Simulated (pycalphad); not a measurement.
Source of the numbers: pycalphad with the COST 507 light-alloy database (1999); pressure 1 atm. The data set is of 1999 and partly superseded. Phase fractions are per mole of atoms. Diffusion is slow at the low end, where real alloys seldom reach equilibrium.

Question: Give the equilibrium state of Ti-14.5Mo (at.%) at 700 K.

Answer: 
```
T = 700.00 K, P = 101325 Pa, N = 1 mol of atoms
G = -27254 J/mol, H = 12717 J/mol, S = 57.10 J/(mol K)  (SER reference)
chemical potentials (J/mol): Ti -26771, Mo -30101
phase             fraction      x(Ti)      x(Mo)
HCP_A3              0.6271     0.9977     0.0023
BCC_A2              0.3729     0.6151     0.3849
```

BCC_A2 is bcc; HCP_A3 is hcp.
